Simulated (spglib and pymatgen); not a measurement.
**NaFeF₄: a form to analyse**

Space group P2₁/c (No. 14); a = 7.738 Å, b = 5.287 Å, c = 7.476 Å, α = γ = 90.00°, β = 100.62°

| atom | site | symmetry | x | y | z |
|---|---|---|---|---|---|
| Na | 4e | 1 | 0.3570 | 0.2200 | 0.1154 |
| Fe | 4e | 1 | 0.1729 | 0.7400 | 0.3030 |
| F | 4e | 1 | 0.3106 | 0.0235 | 0.3805 |
| F | 4e | 1 | 0.6218 | 0.0420 | 0.1861 |
| F | 4e | 1 | 0.1678 | 0.8689 | 0.0529 |
| F | 4e | 1 | 0.0465 | 0.4293 | 0.2004 |

Problem. With the formal charges Na +1, Fe +3, F -1, give the electrostatic site potentials and the Ewald energy per formula unit.

Solution. Ewald energy -76.90 eV per NaFeF4 (-7419 kJ/mol). Potentials: Na (4e) -12.78 V, Fe (4e) -29.66 V, F (4e at 0.311, 0.023, 0.380) 11.55 V, F (4e at 0.622, 0.042, 0.186) 11.29 V, F (4e at 0.168, 0.869, 0.053) 14.68 V, F (4e at 0.046, 0.429, 0.200) 14.50 V (zero of potential: the cell average). This is the point-charge term alone, without repulsion, polarisation or covalency.

Coordinates from mp-18455 of the Materials Project (computed, not measured). By spglib and pymatgen, symprec 0.01 Å.
